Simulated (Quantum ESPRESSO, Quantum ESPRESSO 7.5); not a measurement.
# KMgI3 (cubic perovskite type): gap and tunnelling decay against the lattice constant

Wanted: energy, gap and decay constants of KMgI3 (cubic perovskite type) over a range of lattice constants.

Main program and level: Quantum ESPRESSO 7.5; plane-wave DFT, PBE, GBRV ultrasoft pseudopotentials.

This is a report of a sequence of runs, with most program output left out.

The structure was built from a prototype and need not be the compound's stable phase.

## (1) Starting point

It takes space group Pm-3m (No. 221, cubic). The conventional cell has a = 5.410 Å, b = 5.410 Å, c = 5.410 Å, α = 90.00°, β = 90.00°, γ = 90.00°. K has 12 I at 3.83 Å nearest. Nearest to I lie 2 Mg at 2.71 Å and 4 K at 3.83 Å. Nearest to Mg lie 6 I at 2.71 Å. Farther neighbours and most contacts between anions are not listed.

## (2) SCF with pw.x, a = 5.41 Å

pwcond needs a cell whose third axis lies along the current and stands perpendicular to the other two.

Input file a0.scf.in:

```
&control
  prefix = 'a0.scf'
  outdir = './out'
  pseudo_dir = './pseudo'
  calculation = 'scf'
  tprnfor = .true.
/
&system
  ibrav = 0
  nat = 5
  ntyp = 3
  ecutwfc = 40
  ecutrho = 200
  occupations = 'fixed'
  nbnd = 24
/
&electrons
  conv_thr = 1e-09
  mixing_beta = 0.6
  electron_maxstep = 120
/
ATOMIC_SPECIES
  K   39.0983  k_pbe_v1.4.uspp.F.UPF
  I   126.9045  i_pbe_v1.uspp.F.UPF
  Mg  24.3050  mg_pbe_v1.4.uspp.F.UPF
CELL_PARAMETERS angstrom
  5.41000000000000 0.00000000000000 0.00000000000000
  0.00000000000000 5.41000000000000 0.00000000000000
  0.00000000000000 0.00000000000000 5.41000000000000
ATOMIC_POSITIONS crystal
  K   0.000000000000 0.000000000000 0.000000000000
  I   0.500000000000 0.500000000000 0.000000000000
  Mg  0.500000000000 0.500000000000 0.500000000000
  I   0.500000000000 0.000000000000 0.500000000000
  I   0.000000000000 0.500000000000 0.500000000000
K_POINTS automatic
  6 6 6 0 0 0
```

The run is started by

```
$ OMP_NUM_THREADS=1 mpirun -n 4 pw.x -nk 4 -in a0.scf.in > a0.scf.out
```

The job ended after 17 s (4 MPI ranks of Arm Neoverse V2, shared host; peak memory 0.38 GiB; 67 s of CPU time).

Numbers from this step:

```
free energy                          : -5165.0491 eV
valence top, on the run's zero       : 4.959 eV
conduction bottom, on the run's zero : 6.352 eV
gap by band count                    : 1.393 eV
```

## (3) Complex bands with pwcond.x, a = 5.41 Å

ikind = 0 solves one period of the crystal for all kz, real and complex, at each energy and k across. ewind and epsproj trim the two-dimensional plane-wave basis; nz1 sets the subslabs.

Input file a0.cbs.in:

```
&inputcond
  outdir = './out'
  prefixl = 'a0.scf'
  band_file = 'a0.cbs'
  ikind = 0
  ewind = 4.0
  epsproj = 1e-05
  nz1 = 7
  energy0 = 5.0
  denergy = -0.2
/
3
  0.00000000 0.00000000 1.00000000
  0.50000000 0.00000000 1.00000000
  0.50000000 0.50000000 1.00000000
31
```

The run is started by

```
$ OMP_NUM_THREADS=1 mpirun -n 4 pwcond.x -in a0.cbs.in > a0.cbs.out
```

Wall time 6.6 min (4 MPI ranks); peak memory 0.44 GiB; 26 min of CPU time.

This step gave:

| Quantity | Value |
| --- | --- |
| peak of the smallest κ at the zone centre | 0.193 Å⁻¹ |
| energy of the peak at the zone centre | 0.4 eV |
| peak of the smallest κ at (1/2, 0) | 0.372 Å⁻¹ |
| peak of the smallest κ at (1/2, 1/2) | 0.308 Å⁻¹ |

K across = (0, 0) in the cell's reciprocal vectors; values within 0.0025 1/Å of each other count once, columns are sorted by size at each energy, a dash where no further value was kept. Table of Im kz of the slowest decaying states by energy, zero at the highest filled level of the SCF mesh:

```
energy (eV)  decay 1 (Å⁻¹)  decay 2 (Å⁻¹)  decay 3 (Å⁻¹)
      -1.00          0.237           0.31          0.339
      -0.80          0.295           0.48          0.541
      -0.60          0.058          0.108          0.333
      -0.40          0.121          0.208          0.359
      -0.20          0.154          0.254          0.378
       0.00          0.175          0.285          0.392
       0.20          0.187          0.306          0.397
       0.40          0.193          0.322          0.379
       0.60           0.19          0.334          0.362
       0.80          0.179          0.342          0.346
       1.00          0.157          0.331          0.348
       1.20          0.116          0.319          0.351
       1.40          0.309          0.352          0.409
       1.60          0.299          0.352          0.404
       1.80          0.289          0.349          0.397
       2.20          0.267          0.339          0.379
       2.40          0.254          0.331          0.369
       2.60          0.239          0.321          0.356
       2.80          0.221           0.31          0.342
       3.00          0.199          0.297          0.326
       3.20          0.172          0.281          0.307
       3.40          0.137          0.263          0.287
       3.60          0.081          0.241          0.263
       3.80          0.215          0.235          0.369
       4.00           0.04          0.184          0.201
       4.20          0.058          0.142          0.158
       4.40          0.061          0.077          0.094
       4.60          0.052          0.749           1.22
       4.80           0.73           1.21           1.41
       5.00           0.71           1.19           1.38
```

K across = (1/2, 0) in the cell's reciprocal vectors; values within 0.0025 1/Å of each other count once, columns are sorted by size at each energy, a dash where no further value was kept. The Im kz of the slowest decaying states by energy, zero at the highest filled level of the SCF mesh:

```
energy (eV)  decay 1 (Å⁻¹)  decay 2 (Å⁻¹)  decay 3 (Å⁻¹)
      -1.00          0.284          0.581          0.815
      -0.80          0.125           0.18          0.319
      -0.60          0.196          0.268          0.346
      -0.40           0.24          0.318          0.369
      -0.20          0.273          0.352          0.389
       0.00          0.072          0.298          0.377
       0.20          0.169          0.317          0.395
       0.40          0.224          0.333          0.408
       0.60          0.265          0.345          0.418
       0.80          0.297          0.355          0.424
       1.00          0.325          0.362          0.429
       1.20          0.348          0.367          0.431
       1.40          0.368          0.432          0.494
       1.60          0.372          0.386          0.431
       1.80          0.372          0.401          0.428
       2.20          0.368          0.419           0.43
       2.40          0.363          0.412          0.447
       2.60          0.358          0.404          0.473
       2.80          0.351          0.394          0.465
       3.00          0.342          0.383          0.455
       3.20          0.332          0.369          0.437
       3.40          0.321          0.344          0.376
       3.60           0.27          0.307          0.348
       3.80          0.146          0.292          0.329
       4.00          0.275           0.31          0.357
       4.20          0.255          0.287          0.311
       4.40          0.232          0.257          0.262
       4.60          0.182          0.205          0.233
       4.80          0.171          0.198          0.247
       5.00          0.127          0.152          0.188
```

K across = (1/2, 1/2) in the cell's reciprocal vectors; values within 0.0025 1/Å of each other count once, columns are sorted by size at each energy, a dash where no further value was kept. Im kz of the slowest decaying states against energy, zero at the highest filled level of the SCF mesh:

```
energy (eV)  decay 1 (Å⁻¹)  decay 2 (Å⁻¹)  decay 3 (Å⁻¹)
      -1.00          0.129          0.569          0.653
      -0.80           0.17          0.568          0.745
      -0.60            0.2          0.564          0.785
      -0.40          0.224          0.559          0.691
      -0.20          0.243          0.537          0.553
       0.00          0.011          0.055          0.259
       0.20           0.14          0.271          0.536
       0.40          0.193          0.282          0.526
       0.60           0.23           0.29          0.514
       0.80          0.259          0.297          0.501
       1.00          0.281          0.302          0.486
       1.20          0.299          0.305           0.47
       1.40          0.307          0.313          0.452
       1.60          0.308          0.323          0.433
       1.80          0.307          0.331          0.411
       2.00          0.305          0.336          0.387
       2.20          0.301          0.339          0.361
       2.40          0.296          0.331          0.339
       2.60          0.289          0.297          0.336
       2.80          0.256           0.28          0.331
       3.00          0.207           0.27          0.322
       3.20          0.138          0.258          0.311
       3.40          0.243          0.297          0.626
       3.60          0.225          0.278          0.596
       3.80          0.204          0.255          0.566
       4.00          0.177          0.225          0.533
       4.20          0.143          0.184          0.499
       4.40          0.092           0.12          0.462
       4.60           0.42          0.485          0.691
       4.80          0.371          0.437          0.669
       5.00          0.309          0.382          0.638
```

## (4) Self-consistent run, a = 5.583 Å

a1.scf.in is the input of step 2 with these lines changed:

```diff
@@ -1,3 +1,3 @@
 &control
-  prefix = 'a0.scf'
+  prefix = 'a1.scf'
   outdir = './out'
@@ -26,5 +26,5 @@
 CELL_PARAMETERS angstrom
-  5.41000000000000 0.00000000000000 0.00000000000000
-  0.00000000000000 5.41000000000000 0.00000000000000
-  0.00000000000000 0.00000000000000 5.41000000000000
+  5.58300000000000 0.00000000000000 0.00000000000000
+  0.00000000000000 5.58300000000000 0.00000000000000
+  0.00000000000000 0.00000000000000 5.58300000000000
 ATOMIC_POSITIONS crystal
```

The run is started by

```
$ OMP_NUM_THREADS=1 mpirun -n 4 pw.x -nk 4 -in a1.scf.in > a1.scf.out
```

Run time: 19 s. Hardware: 4 MPI ranks; peak memory 0.45 GiB.

Numbers from this step:

```
free energy                          : -5165.5920 eV
valence top, on the run's zero       : 3.918 eV
conduction bottom, on the run's zero : 5.283 eV
gap by band count                    : 1.365 eV
```

## (5) Complex band structure, a = 5.583 Å

a1.cbs.in is the input of step 3 with these lines changed:

```diff
@@ -2,4 +2,4 @@
   outdir = './out'
-  prefixl = 'a0.scf'
-  band_file = 'a0.cbs'
+  prefixl = 'a1.scf'
+  band_file = 'a1.cbs'
   ikind = 0
```

The run is started by

```
$ OMP_NUM_THREADS=1 mpirun -n 4 pwcond.x -in a1.cbs.in > a1.cbs.out
```

Run time: 12 min. Hardware: 4 MPI ranks; peak memory 0.71 GiB; 49 min of CPU time.

This step gave:

```
peak of the smallest κ at the zone centre : 0.18 Å⁻¹
peak of the smallest κ at (1/2, 0)        : 0.396 Å⁻¹
peak of the smallest κ at (1/2, 1/2)      : 0.315 Å⁻¹
```

K across = (0, 0) in the cell's reciprocal vectors; values within 0.0025 1/Å of each other count once, columns are sorted by size at each energy, a dash where no further value was kept. Table of Im kz of the slowest decaying states by energy, zero at the highest filled level of the SCF mesh:

```
energy (eV)  decay 1 (Å⁻¹)  decay 2 (Å⁻¹)  decay 3 (Å⁻¹)
      -1.00          0.133          0.145          0.501
      -0.80          0.096          0.259          0.436
      -0.60           0.32          0.475          0.638
      -0.40          0.104          0.196          0.358
      -0.20          0.142          0.255          0.384
       0.00          0.164          0.292          0.403
       0.20          0.176          0.318          0.416
       0.40           0.18          0.337          0.401
       0.60          0.176          0.351          0.385
       0.80          0.164          0.361           0.37
       1.00          0.141          0.355          0.369
       1.20          0.101          0.342          0.374
       1.40          0.329          0.377          0.434
       1.60          0.316          0.378           0.43
       1.80          0.302          0.377          0.425
       2.00          0.288          0.374          0.418
       2.20          0.273          0.369          0.409
       2.40          0.255          0.363          0.399
       2.60          0.235          0.355          0.388
       2.80          0.211          0.346          0.375
       3.00          0.182          0.334           0.36
       3.20          0.142          0.321          0.344
       3.40          0.081          0.305          0.326
       3.60          0.287          0.305           0.47
       3.80          0.035          0.266          0.281
       4.00          0.063          0.241          0.253
       4.20          0.073          0.211           0.22
       4.40          0.073          0.174          0.179
       4.60          0.063          0.122          0.179
       4.80          0.027          0.785           1.15
       5.00          0.764           1.14           1.35
```

## (6) SCF with pw.x, a = 5.755 Å

a2.scf.in is the input of step 4 with these lines changed:

```diff
@@ -1,3 +1,3 @@
 &control
-  prefix = 'a1.scf'
+  prefix = 'a2.scf'
   outdir = './out'
@@ -26,5 +26,5 @@
 CELL_PARAMETERS angstrom
-  5.58300000000000 0.00000000000000 0.00000000000000
-  0.00000000000000 5.58300000000000 0.00000000000000
-  0.00000000000000 0.00000000000000 5.58300000000000
+  5.75500000000000 0.00000000000000 0.00000000000000
+  0.00000000000000 5.75500000000000 0.00000000000000
+  0.00000000000000 0.00000000000000 5.75500000000000
 ATOMIC_POSITIONS crystal
```

The run is started by

```
$ OMP_NUM_THREADS=1 mpirun -n 4 pw.x -nk 4 -in a2.scf.in > a2.scf.out
```

Run time: 19 s. Hardware: 4 MPI ranks; peak memory 0.41 GiB; 76 s of CPU time.

Read from the output:

```
free energy                          : -5165.8311 eV
valence top, on the run's zero       : 3.017 eV
conduction bottom, on the run's zero : 4.280 eV
gap by band count                    : 1.263 eV
```

The run needed 9 iterations to bring the estimated error under 1e-09 Ry.

## (7) Complex band structure, a = 5.755 Å

a2.cbs.in is the input of step 5 with these lines changed:

```diff
@@ -2,4 +2,4 @@
   outdir = './out'
-  prefixl = 'a1.scf'
-  band_file = 'a1.cbs'
+  prefixl = 'a2.scf'
+  band_file = 'a2.cbs'
   ikind = 0
```

The run is started by

```
$ OMP_NUM_THREADS=1 mpirun -n 4 pwcond.x -in a2.cbs.in > a2.cbs.out
```

Elapsed: 7.5 min, on 4 MPI ranks; peak memory 0.48 GiB.

Numbers from this step:

```
peak of the smallest κ at the zone centre : 0.166 Å⁻¹
peak of the smallest κ at (1/2, 0)        : 0.42 Å⁻¹
peak of the smallest κ at (1/2, 1/2)      : 0.323 Å⁻¹
```

K across = (0, 0) in the cell's reciprocal vectors; values within 0.0025 1/Å of each other count once, columns are sorted by size at each energy, a dash where no further value was kept. The Im kz of the slowest decaying states by energy, zero at the highest filled level of the SCF mesh:

```
energy (eV)  decay 1 (Å⁻¹)  decay 2 (Å⁻¹)  decay 3 (Å⁻¹)
      -1.00          0.501          0.732           1.01
      -0.80          0.186          0.223          0.491
      -0.40          0.086          0.177          0.351
      -0.20           0.13          0.254          0.387
       0.00          0.153          0.298          0.412
       0.20          0.164          0.328          0.429
       0.40          0.166           0.35          0.417
       0.80          0.144           0.38           0.39
       1.00          0.116          0.376          0.389
       1.20           0.06          0.362          0.395
       1.60          0.334          0.402          0.453
       1.80          0.319          0.402          0.449
       2.20          0.284          0.397          0.435
       2.40          0.264          0.392          0.426
       2.80           0.21          0.377          0.403
       3.00          0.174          0.367           0.39
       3.20          0.122          0.355          0.375
       3.60          0.046          0.325          0.338
       3.80          0.075          0.306          0.317
       4.20          0.093           0.26          0.264
       4.40           0.09           0.23          0.336
       4.80          0.039          0.129          0.143
       5.00          0.045          0.052            0.1
```

K across = (1/2, 0) in the cell's reciprocal vectors; values within 0.0025 1/Å of each other count once, columns are sorted by size at each energy, a dash where no further value was kept. Im kz of the slowest decaying states against energy, zero at the highest filled level of the SCF mesh:

```
energy (eV)  decay 1 (Å⁻¹)  decay 2 (Å⁻¹)  decay 3 (Å⁻¹)
      -1.00          0.308          0.531          0.815
      -0.80          0.324          0.576          0.886
      -0.60          0.123          0.166           0.35
      -0.40          0.215          0.275          0.375
      -0.20          0.268          0.332          0.399
       0.00          0.063          0.306          0.368
       0.20          0.185          0.335          0.393
       0.40          0.248          0.357          0.411
       0.60          0.294          0.375          0.424
       0.80           0.33          0.388          0.432
       1.00           0.36          0.399          0.438
       1.20          0.385          0.407           0.44
       1.40          0.405          0.413          0.441
       1.60          0.417          0.423          0.439
       1.80           0.42          0.435          0.438
       2.20          0.419           0.46          0.582
       2.40          0.407          0.417          0.469
       2.60          0.388          0.413          0.479
       2.80          0.358          0.407          0.448
       3.00           0.31          0.401           0.42
       3.20          0.242          0.393          0.398
       3.40          0.143          0.378          0.383
       3.60          0.358          0.372          0.448
       3.80          0.336           0.36          0.417
       4.00          0.313          0.345          0.379
       4.20          0.286          0.329          0.336
       4.40          0.256          0.284          0.311
       4.60          0.216          0.219           0.29
       4.80          0.088          0.172          0.266
       5.00            0.1          0.207          0.237
```

K across = (1/2, 1/2) in the cell's reciprocal vectors; values within 0.0025 1/Å of each other count once, columns are sorted by size at each energy, a dash where no further value was kept. Table of Im kz of the slowest decaying states by energy, zero at the highest filled level of the SCF mesh:

```
energy (eV)  decay 1 (Å⁻¹)  decay 2 (Å⁻¹)  decay 3 (Å⁻¹)
      -1.00          0.051          0.387          0.574
      -0.80          0.136          0.579          0.689
      -0.60          0.181          0.581          0.781
      -0.40          0.214          0.581          0.759
      -0.20          0.239          0.579          0.617
       0.00          0.012          0.065          0.259
       0.20           0.16          0.275          0.569
       0.40          0.219          0.288          0.561
       0.60           0.26          0.299          0.552
       0.80          0.291          0.308          0.541
       1.00          0.314          0.529          0.816
       1.20          0.319          0.334          0.516
       1.40          0.322          0.348            0.5
       1.60          0.323          0.359          0.484
       1.80          0.323          0.366          0.465
       2.20          0.317          0.371          0.422
       2.40          0.312          0.369          0.397
       2.60          0.305          0.364          0.369
       2.80          0.296          0.337          0.356
       3.00          0.285          0.301          0.345
       3.20          0.258          0.271           0.33
       3.40          0.204          0.255          0.312
       3.60          0.125          0.234          0.288
       3.80          0.209          0.258          0.574
       4.00          0.176          0.218           0.54
       4.20          0.129          0.161          0.499
       4.40          0.021          0.027          0.452
       4.60            0.4          0.446          0.724
       4.80          0.337          0.405          0.706
       5.00          0.249          0.353          0.679
```

## (8) Ground state, a = 5.928 Å

a3.scf.in is the input of step 6 with these lines changed:

```diff
@@ -1,3 +1,3 @@
 &control
-  prefix = 'a2.scf'
+  prefix = 'a3.scf'
   outdir = './out'
@@ -26,5 +26,5 @@
 CELL_PARAMETERS angstrom
-  5.75500000000000 0.00000000000000 0.00000000000000
-  0.00000000000000 5.75500000000000 0.00000000000000
-  0.00000000000000 0.00000000000000 5.75500000000000
+  5.92800000000000 0.00000000000000 0.00000000000000
+  0.00000000000000 5.92800000000000 0.00000000000000
+  0.00000000000000 0.00000000000000 5.92800000000000
 ATOMIC_POSITIONS crystal
```

The run is started by

```
$ OMP_NUM_THREADS=1 mpirun -n 4 pw.x -nk 4 -in a3.scf.in > a3.scf.out
```

It took 19 s on 4 MPI ranks; peak memory 0.44 GiB.

Read from the output:

| Item | Value |
| --- | --- |
| free energy | -5165.8482 eV |
| valence top, on the run's zero | 2.227 eV |
| conduction bottom, on the run's zero | 3.345 eV |
| gap by band count | 1.118 eV |

[end of part 1 of 2]

[Logs are printed without paths, hosts, clocks, repeated set-up lines and the standing remarks that a program may print on its own settings, such as how far it seeks lower states.]

[Hosts, paths, dates, database ids (printed as entryN), source tags and the programs' standing remarks are cut or masked in the printed files.]

[Maps of the electrostatic potential energy from the unnamed code leave out the sawtooth potential of an applied field or a dipole correction, so their vacuum need not be flat; planar profiles and work functions include it.]
